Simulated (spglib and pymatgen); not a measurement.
GdTlS2 in R-3m

Space group R-3m, hexagonal axes (No. 166); a = 4.0673 Å, b = 4.0673 Å, c = 22.4608 Å, α = 90.00°, β = 90.00°, γ = 120.00°

```json
[
 {"atom": "Gd", "site": "3a", "symmetry": "-3m", "x": "0.0000", "y": "0.0000", "z": "0.0000"},
 {"atom": "Tl", "site": "3b", "symmetry": "-3m", "x": "0.0000", "y": "0.0000", "z": "0.5000"},
 {"atom": "S", "site": "6c", "symmetry": "3m", "x": "0.0000", "y": "0.0000", "z": "0.2666"}
]
```

Q: List all atoms of the conventional cell.

A: 12 atoms, in fractional coordinates:

```tsv
atom	x	y	z
Gd	0.0000	0.0000	0.0000
Gd	0.3333	0.6667	0.6667
Gd	0.6667	0.3333	0.3333
Tl	0.0000	0.0000	0.5000
Tl	0.3333	0.6667	0.1667
Tl	0.6667	0.3333	0.8333
S	0.0000	0.0000	0.2666
S	0.0000	0.0000	0.7334
S	0.3333	0.6667	0.4001
S	0.3333	0.6667	0.9333
S	0.6667	0.3333	0.0667
S	0.6667	0.3333	0.5999
```

The structure is the DFT-relaxed one (GGA, GGA+U or r2SCAN) of Materials Project entry mp-557655. Worked out with spglib and pymatgen to 0.01 Å.
